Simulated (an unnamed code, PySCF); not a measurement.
Stretching the C2–F1 bond in CHF3 (SMILES FC(F)F) (multiplicity 1 held, fragments rigid). Energies count from the point at 1.340 Å.
Geometry at that point (charge 0, multiplicity 1):
```xyz
5

F      1.11385    -0.58534    -0.10254
C      0.00642     0.02741     0.33827
F     -1.05857    -0.68586    -0.05316
F     -0.06256     1.24010    -0.22813
H      0.02705     0.11545     1.42478
```

R- and RO- levels are restricted; in cc, def2 and unpolarised 6-31G sets they are followed outwards from rest. U- levels take the lowest unrestricted solution at each point, which mixes spins at long bonds. Curves can end on different states.

Rows in 6-31G* carry no dispersion term and start afresh at each structure (6-31G* with six Cartesian d functions).

The values were computed with the unnamed code with Gaussian orbitals; PySCF for 6-31G* rows.

Energies in eV.

```tsv
R (Å)	R-HF/6-31G*	U-r2SCAN/cc-pVTZ	U-B3LYP/cc-pVTZ	R-wB97X-V/cc-pVTZ
1.072	2.47	2.56	2.59	2.63
1.206	0.33	0.45	0.46	0.46
1.340	0.00	0.00	0.00	0.00
1.474	0.48	0.27	0.27	0.30
1.608	1.30	0.84	0.83	0.92
1.809	2.69	1.84	1.84	2.03
2.010	4.03	2.80	2.82	3.12
2.345	5.91	4.05	4.07	4.64
2.680	7.37	4.68	4.70	5.79
3.083	8.70	5.06	5.08	6.79
3.619	9.89	5.29	5.31	7.69
4.289	10.68	5.40	5.42	8.38
```

Doubts at one or more of the structures used: a restricted determinant that unrestricted orbitals would lower (R-HF/6-31G*, R-wB97X-V/cc-pVTZ); a spin-contaminated determinant (U-r2SCAN/cc-pVTZ, U-B3LYP/cc-pVTZ).
